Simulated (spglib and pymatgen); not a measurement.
## La(GeIr)2 structure problem

La(GeIr)₂: tetragonal, a = 4.2976 Å, b = 4.2976 Å, c = 10.1357 Å, α = 90.00°, β = 90.00°, γ = 90.00°.

Problem. Give the spacings of the planes (1 -1 2) and (-2 0 3) and the angle between them.

Solution. d(1 -1 2) = 2.606 Å, d(-2 0 3) = 1.813 Å, angle between normals 103.6°; both lie in the zone [-3 -7 -2].

Problem. Give the spacings of the planes (113) and (-1 2 1) and the angle between them.

Solution. d(113) = 2.259 Å, d(-1 2 1) = 1.888 Å, angle between normals 69.2°; both lie in the zone [-5 -4 3].

Problem. Give the spacings of the planes (203) and (3 -2 0) and the angle between them.

Solution. d(203) = 1.813 Å, d(3 -2 0) = 1.192 Å, angle between normals 45.4°; both lie in the zone [6 9 -4].

Coordinates from mp-1095046 of the Materials Project (computed, not measured). Worked out with spglib and pymatgen to 0.01 Å.
